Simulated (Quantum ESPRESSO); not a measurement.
Rb₂LiScF₆, space group Fm-3m (No. 225):

```
LiRb2ScF6
1.0
    0.00000     4.23353     4.23353
    4.23353     0.00000     4.23353
    4.23353     4.23353     0.00000
Rb Li Sc F
2 1 1 6
Direct
  0.25000   0.25000   0.25000
  0.75000   0.75000   0.75000
  0.50000   0.50000   0.50000
  0.00000   0.00000   0.00000
  0.24190   0.24190   0.75810
  0.75810   0.75810   0.24190
  0.75810   0.24190   0.24190
  0.24190   0.75810   0.75810
  0.24190   0.75810   0.24190
  0.75810   0.24190   0.75810
```
The geometry is a computed Materials Project entry, not a measured one. It is Rb2LiScF6 in Fm-3m; whether this form has been observed was not checked. Stability against distortions was not tested. The run has no spin polarisation.

```json
[
 {"site": "Rb", "Wyckoff letter": "c", "site symmetry": "-43m"},
 {"site": "Li", "Wyckoff letter": "b", "site symmetry": "m-3m"},
 {"site": "Sc", "Wyckoff letter": "a", "site symmetry": "m-3m"},
 {"site": "F", "Wyckoff letter": "e", "site symmetry": "4mm"}
]
```

Cores are frozen. Against all-electron runs on small test molecules, this scheme's |Vzz| missed by −6 to +4 % (−29 % in KF) on F.

**Question.** Where does symmetry force the field gradient to vanish or to be axial, and what does a PBE PAW density (pw.x of a modified build of Quantum ESPRESSO, JTH datasets) with the all-electron reconstruction of Petrilli and co-workers give?

**Answer.** 
```json
[
 {"site": "Rb", "by symmetry": "vanishes (cubic site)", "Vzz (a.u.)": "0", "η_Q": "–"},
 {"site": "Li", "by symmetry": "vanishes (cubic site)", "Vzz (a.u.)": "0", "η_Q": "–"},
 {"site": "Sc", "by symmetry": "vanishes (cubic site)", "Vzz (a.u.)": "0", "η_Q": "–"},
 {"site": "F", "by symmetry": "axial, η = 0 (an axis of order 3 or more)", "Vzz (a.u.)": "0.363", "η_Q": "0.00"}
]
```
